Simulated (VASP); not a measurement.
# PbS (Galena): cell size against the level of theory, part 2 of 2

Which functional gives the lattice of PbS (Galena) as experiment finds it, and is a dearer one worth its cost? LASPH is on for some levels and off for others; the table marks which. The start is a cell from a database of measured crystal structures.

VASP 6.6.1, plane waves and PAW; the level of theory is named at each step.

So far. Step 2 (Relaxation with PBE): It ends with forces that vanish by symmetry and a pressure of 0.00 GPa. The volume lies +3.8 % from that of the database's start. The conventional cell has a = 6.005 Å. Step 3 (Relaxation with LDA): It ends at 25.01 Å³/atom, -4.1 % from the start, with -0.02 GPa left. The conventional cell has a = 5.849 Å.

The database entry behind the starting cell differs from later determinations by our own check (about 0.1 % short), so it need not match the best structure at ambient conditions.

**4. Relaxation with r2SCAN**

This step: r2SCAN; plane waves and PAW (Pb_d, S) (VASP 6.6.1).

r2SCAN adds the kinetic-energy density, costs more than a GGA and is run with LASPH.

File INCAR:

```
SYSTEM = PbS
PREC = Accurate
ENCUT = 520
EDIFF = 1E-06
NELM = 100
ISMEAR = -1
SIGMA = 0.05
LREAL = .FALSE.
ALGO = Normal
METAGGA = R2SCAN
LASPH = .TRUE.
NBANDS = 16
LORBIT = 11
LWAVE = .FALSE.
LCHARG = .FALSE.
KPAR = 2
IBRION = 2
NSW = 60
ISIF = 3
EDIFFG = -0.01
```

File POSCAR:

```
PbS
1.0
    0.0000000000      2.9657500000      2.9657500000
    2.9657500000      0.0000000000      2.9657500000
    2.9657500000      2.9657500000      0.0000000000
Pb S
1 1
Direct
    0.0000000000      0.0000000000      0.0000000000
    0.5000000000      0.5000000000      0.5000000000
```

File KPOINTS:

```
Automatic mesh
0
Gamma
7 7 7
0 0 0
```

PAW data sets: Pb_d and S (PBE family, release 64).

Command:

```bash
$ mpirun -np 2 vasp_std
```

What it wrote:

```text
[banner, memory and clock lines left out]
running    2 mpi-ranks, on    1 nodes
[...]
[... a notice as in an earlier step ...]

 LDA part: xc-table for (None), standard interpolation
 POSCAR, INCAR and KPOINTS ok, starting setup
[...]
entering main loop
       N       E                     dE             d eps       ncg     rms          rms(c)
DAV:   1     0.988688601106E+02    0.98869E+02   -0.99425E+03   640   0.134E+03
DAV:   2    -0.595745785193E+02   -0.15844E+03   -0.15331E+03   720   0.339E+02
DAV:   3    -0.704216481471E+02   -0.10847E+02   -0.10811E+02   816   0.916E+01
DAV:   4    -0.706806733375E+02   -0.25903E+00   -0.25894E+00   800   0.162E+01
[...]
DAV:  12    -0.656082749766E+02    0.23626E-04   -0.12574E-04   832   0.180E-01    0.175E-02
DAV:  13    -0.656082760887E+02   -0.11121E-05   -0.40719E-06   800   0.173E-02    0.526E-03
DAV:  14    -0.656082751579E+02    0.93080E-06   -0.17139E-06   496   0.194E-02
   1 F= -.65608275E+02 E0= -.65608275E+02  d E =-.656083E+02
[...]
DAV:   8    -0.656117669239E+02   -0.65919E-06   -0.11886E-06   536   0.181E-02
   2 F= -.65611767E+02 E0= -.65611767E+02  d E =-.349177E-02
 trial-energy change:   -0.003492  1 .order   -0.003650   -0.012336    0.005035
 step:   0.6986(harm=  0.7101)  dis= 0.00000  next Energy=   -65.612530 (dE=-0.425E-02)
[...]
N       E                     dE             d eps       ncg     rms          rms(c)
DAV:   1    -0.656262842416E+02   -0.14518E-01   -0.44106E-01   808   0.111E+01    0.692E-01
DAV:   2    -0.656142598119E+02    0.12024E-01   -0.25610E-02   832   0.269E+00    0.252E-01
DAV:   3    -0.656124608267E+02    0.17990E-02   -0.75522E-03   848   0.148E+00    0.609E-02
DAV:   4    -0.656125033101E+02   -0.42483E-04   -0.19859E-04   792   0.130E-01    0.463E-02
DAV:   5    -0.656125249470E+02   -0.21637E-04   -0.30993E-05   776   0.583E-02    0.131E-02
DAV:   6    -0.656125278616E+02   -0.29146E-05   -0.41983E-06   824   0.155E-02    0.209E-03
DAV:   7    -0.656125266501E+02    0.12115E-05   -0.58930E-07   456   0.974E-03    0.777E-04
DAV:   8    -0.656125263435E+02    0.30663E-06   -0.12849E-07   408   0.619E-03
   3 F= -.65612526E+02 E0= -.65612526E+02  d E =-.425119E-02
[...]
reached required accuracy - stopping structural energy minimisation
```

The job ended after 31 s (2 MPI ranks of Intel Xeon 6975P-C (Granite Rapids), shared host; peak memory 0.36 GiB; 59 s of CPU time).

OUTCAR, selected parts (step 4):

```text
  Total        0.0000591      0.0000591      0.0000591      0.0000000      0.0000000     -0.0000000
  in kB        0.0017772      0.0017772      0.0017772      0.0000000      0.0000000     -0.0000000
  external PRESSURE =       0.0017772 kB  Pullay stress =       0.0000000 kB

 POSITION                                       TOTAL-FORCE (eV/Angst)
 -----------------------------------------------------------------------------------
      0.00000      0.00000     -0.00000         0.000000      0.000000      0.000000
      2.98638      2.98638      2.98638         0.000000     -0.000000     -0.000000
 -----------------------------------------------------------------------------------
    total drift:                                0.000000     -0.000000     -0.000000

  FREE ENERGIE OF THE ION-ELECTRON SYSTEM (eV)
  ---------------------------------------------------
  free  energy   TOTEN  =       -65.6125263435 eV

  energy  without entropy=      -65.6125258851  energy(sigma->0) =      -65.61252611

[... 2 parts as in an earlier step ...]

[... 2 further parts left out ...]
[key lines of the parts left out:]
E-fermi :   5.7919
```

The PAW data sets were made with PBE, which is usual practice but a small mismatch for other functionals.

Step by step:

```tsv
step	energy less that of the first step (eV)	largest force (eV/Å)	pressure (GPa)	volume (Å³)
1	0.0000	0.0000	1.27	52.17
2	-0.0035	0.0000	-0.50	53.75
3	-0.0043	0.0000	0.00	53.27
```

```tsv
conventional cell, symmetrised	before	after	change
a (Å)	5.931	5.973	+0.7 %
b (Å)	5.931	5.973	+0.7 %
c (Å)	5.931	5.973	+0.7 %
volume (Å³/atom)	26.09	26.63	+2.1 %
```

Final coordinates:

```xyz
2
Lattice="0.0000 2.9864 2.9864 2.9864 0.0000 2.9864 2.9864 2.9864 0.0000" Properties=species:S:1:pos:R:3 pbc="T T T"
Pb    0.0000    0.0000    0.0000
S     2.9864    2.9864    2.9864
```

It ends at 26.63 Å³/atom, +2.1 % from the start, with 0.00 GPa left. The conventional cell has a = 5.973 Å.

**5. Relaxation with PBE + D3(BJ)**

This step: PBE with D3(BJ); plane waves and PAW (Pb_d, S) (VASP 6.6.1).

A dispersion term adds the long-range attraction that semilocal functionals lack. D3 with Becke-Johnson damping keeps a finite attraction at short range.

INCAR: that of step 4 with these lines changed.

```diff
@@ -9,4 +9,4 @@
 ALGO = Normal
-METAGGA = R2SCAN
-LASPH = .TRUE.
+GGA = PE
+IVDW = 12
 NBANDS = 16
```

POSCAR is that of step 4.

KPOINTS is that of step 4.

Command:

```bash
$ mpirun -np 2 vasp_std
```

What it wrote:

```text
[... set-up lines as in an earlier step ...]
 entering main loop
       N       E                     dE             d eps       ncg     rms          rms(c)
[... 12 cycles as in an earlier step ...]
   1 F= -.94521566E+01 E0= -.94521548E+01  d E =-.945216E+01
[...]
reached required accuracy - stopping structural energy minimisation
```

The job ended after 3.6 s (2 MPI ranks; peak memory 0.35 GiB).

Parts of OUTCAR (step 5):

```text
 Edisp (eV)   -0.69439

  Total      -0.01964    -0.01964    -0.01964    -0.00000     0.00000    -0.00000
  in kB      -0.60302    -0.60302    -0.60302    -0.00000     0.00000    -0.00000
  external pressure =       -0.60 kB  Pullay stress =        0.00 kB

 POSITION                                       TOTAL-FORCE (eV/Angst)
 -----------------------------------------------------------------------------------
      0.00000      0.00000      0.00000        -0.000000      0.000000      0.000000
      2.96575      2.96575      2.96575         0.000000     -0.000000     -0.000000
 -----------------------------------------------------------------------------------
    total drift:                                0.000000     -0.000000     -0.000000

  FREE ENERGIE OF THE ION-ELECTRON SYSTEM (eV)
  ---------------------------------------------------
  free  energy   TOTEN  =        -9.4521565605 eV

  energy  without entropy=       -9.4521529501  energy(sigma->0) =       -9.45215476

[... 2 parts as in an earlier step ...]

[... 2 further parts left out ...]
[key lines of the parts left out:]
E-fermi :   6.0392
```

Little changed from the start: no atom moved by 0.005 Å and no cell edge by 0.1 %.

It ends at 26.09 Å³/atom, under 0.05 % from the start, with -0.06 GPa left. The conventional cell has a = 5.931 Å. Against plain PBE, the dispersion term moves a by -1.2 %.

**6. The cells as a table**

This step: relaxed cells at several levels; plane waves and PAW (VASP 6.6.1).

No new run; the numbers come from the runs before.

Lengths are those of the conventional cell; cost is the wall time of each run, as given at its step, times its ranks, without the set-up around it; LASPH differs between rows, which moves results and costs too. Results by level, by row:

```tsv
level	volume (Å³/atom)	change from the start (%)	a (Å)	cost (core minutes)	LASPH
PBE	27.07	3.8	6.005	0.26	off
LDA	25.01	-4.1	5.849	0.213	off
r2SCAN	26.63	2.1	5.973	1.03	on
PBE + D3(BJ)	26.09	0	5.932	0.12	off
```

**7. Outcome**

```json
{
  "volume, PBE": "27.07 Å³/atom",
  "volume, LDA": "25.01 Å³/atom",
  "volume, r2SCAN": "26.63 Å³/atom",
  "volume, PBE + D3(BJ)": "26.09 Å³/atom"
}
```

What this shows: For PbS (Galena) the levels give volumes between 25.01 Å³/atom (LDA) and 27.07 Å³/atom (PBE), a spread of 8.2 %, while the cost of the finished runs spans a factor of 8.6. Against the volume of the start, a cell from experiment, PBE + D3(BJ) comes nearest (under 0.05 %) and LDA lies farthest (-4.1 %); thermal expansion is in that cell alone. Within 2 % of it: PBE + D3(BJ). The costs hold the number of ionic steps as well as the price of the functional. Adding D3(BJ) to PBE changes the volume by -3.6 % (a by -1.2 %). Within 0.02 Å all end in space group Fm-3m; the runs can't lower the symmetry of the start. Spin-orbit coupling is left out. LASPH is on for some levels and off for others, so differences between them are not the functional's alone. Each is a single relaxation on the plane waves of the start cell, so larger changes of volume carry a basis-set error that was not tested here. Zero-point and thermal expansion are not included.

[Lines on the potential files, build, host, timing and source positions are cut from VASP's logs without a mark.]

[Logs are printed without paths, hosts, clocks, repeated set-up lines and the standing remarks that a program may print on its own settings, such as how far it seeks lower states.]

[Hosts, paths, dates, database ids (printed as entryN), source tags and the programs' standing remarks are cut or masked in the printed files.]

[A measured line is paired with the nearest computed mode of its activity, which favours agreement.]

[In band tables of VASP the shares of atoms and orbitals are scaled to a sum of 1 inside the atoms' spheres.]
